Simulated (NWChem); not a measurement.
# C$_{3}$H$_{7}$FSi; SMILES [SiH2](/C=C/C)F

```xyz
12

C      0.2946     2.9365     0.0699
C     -0.2467     1.5427     0.2003
C      0.3088     0.4292    -0.3074
Si    -0.4805    -1.2340    -0.1056
F      0.4113    -2.1971     0.8468
H      1.2271     2.9581    -0.5030
H      0.4851     3.3734     1.0595
H     -0.4328     3.5935    -0.4258
H     -1.1788     1.4579     0.7639
H      1.2424     0.5313    -0.8655
H     -0.6192    -1.9363    -1.4094
H     -1.8131    -1.0495     0.5289
```
Atoms are numbered in this order, from 1.

Computed with NWChem. Pople sets run with spherical d functions. Geometry: optimised at B3LYP/6-31G* (spherical d). GIAO values for the isolated, static molecule; σ is the absolute isotropic shielding.

| level | basis functions | σ C1 (ppm) | σ C2 (ppm) | σ C3 (ppm) | σ H6 (rotor mean) (ppm) | σ H9 (ppm) | σ H10 (ppm) | σ H11 (ppm) |
|---|---|---|---|---|---|---|---|---|
| PBE/6-31G* | 88 | 166.4 | 45.6 | 71.9 | 30.17 | 25.35 | 26.02 | 26.29 |
| PBE/6-311G** | 140 | 158.0 | 25.7 | 54.6 | 29.71 | 24.83 | 25.40 | 26.07 |
| PBE/def2-SVP | 109 | 166.5 | 40.2 | 67.3 | 29.56 | 24.87 | 25.33 | 25.90 |
| PBE/IGLO-II | 165 | 156.6 | 22.7 | 50.9 | 29.75 | 24.95 | 25.40 | 25.86 |
